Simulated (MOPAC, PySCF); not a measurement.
C₂H₅NO, SMILES `C(/CO)=N/[H]` (N–C–C–O torsion -4°, C–C–O–H torsion -74°), neutral singlet in the gas phase. 

Z-matrix (Å, degrees):
```
C
H 1 1.0940
H 1 1.0979 2 106.55
O 1 1.4136 2 106.62 3 -119.62
H 4 0.9637 1 108.98 2 166.02
C 1 1.5105 2 108.69 3 117.23
N 6 1.2622 1 126.76 2 114.30
H 7 1.0247 6 109.88 1 -1.05
H 6 1.0939 7 118.43 8 178.73
```
Charge 0, multiplicity 1.

All levels are single points at this geometry (B3LYP-D3(BJ)/def2-TZVP); Pople sets use spherical d functions. Orbital energies aren't observables, and empty levels follow the basis.

B3LYP-D3(BJ)/def2-TZVP in PySCF gives HOMO (eV) = -7.40.

Question: Estimate the HOMO (eV) from each of these levels: B3LYP/6-311+G** in PySCF; BP86/6-31G* in PySCF; M06-2X/6-31G* in PySCF; HF/STO-3G in PySCF; AM1 in MOPAC.

Answer: 
```
level                     HOMO (eV)
------------------------  ---------
B3LYP/6-311+G** in PySCF      -7.47
BP86/6-31G* in PySCF          -5.81
M06-2X/6-31G* in PySCF        -8.82
HF/STO-3G in PySCF            -9.26
AM1 in MOPAC                 -10.67
```
